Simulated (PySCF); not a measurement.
Gas-phase reaction: Ga2H6 + 2 C2H4 = 2 GaH(CH3)2

Computed with PySCF and rigid-rotor harmonic-oscillator thermochemistry at 1 bar. † marks an energy on the PBE0/def2-TZVP geometry and frequencies; other levels use their own. MP2 and CCSD(T) freeze the core. All species are closed-shell singlets. Ga: all electrons, no relativistic terms. Methyl groups turn as free rotors in GaH(CH3)2. Ga2H6, GaH(CH3)2: computed as isolated molecules; such fragments, hydroxides, amides, oligomers or adducts are transient or little studied in the gas. MP2 isn't extrapolated to the basis-set limit; its ΔH°(298 K) is -222.2 kJ in def2-SVP and -239.0 kJ in def2-TZVPP. CCSD(T) isn't extrapolated to the basis-set limit; its ΔH°(298 K) is -182.8 kJ in def2-SVP and -205.0 kJ in def2-TZVPP. The harmonic model lacks anharmonicity and excited electronic states, which grow with temperature; levels with a mode under 35 cm⁻¹ are left out.

ΔH° and ΔS° at 298 K: BLYP/def2-TZVP† -174 kJ, -95 J/K; CCSD(T)/def2-SVP† -183 kJ, -95 J/K; M06-2X/def2-TZVP† -225 kJ, -95 J/K; MP2/def2-TZVPP† -239 kJ, -95 J/K; PBE/def2-SVP -205 kJ, -95 J/K; r2SCAN/def2-TZVP† -210 kJ, -95 J/K.

Problem. With the heat capacities included, give log10 K (1 bar) at 500, 600, 1400, 1600, 2500 K from BLYP/def2-TZVP†, CCSD(T)/def2-SVP†, M06-2X/def2-TZVP†, MP2/def2-TZVPP†, PBE/def2-SVP, r2SCAN/def2-TZVP†.

Solution. 
```
T (K)  BLYP/def2-TZVP†  CCSD(T)/def2-SVP†  M06-2X/def2-TZVP†  MP2/def2-TZVPP†  PBE/def2-SVP  r2SCAN/def2-TZVP†
-----  ---------------  -----------------  -----------------  ---------------  ------------  -----------------
500               13.2               14.1               18.6             20.0          16.5               16.9
600               10.2               11.0               14.6             15.8          12.9               13.3
1400               1.5                1.8                3.4              3.9           2.6                2.8
1600               0.6                0.9                2.3              2.7           1.6                1.8
2500              -1.5               -1.4               -0.5             -0.2          -0.9               -0.8
```
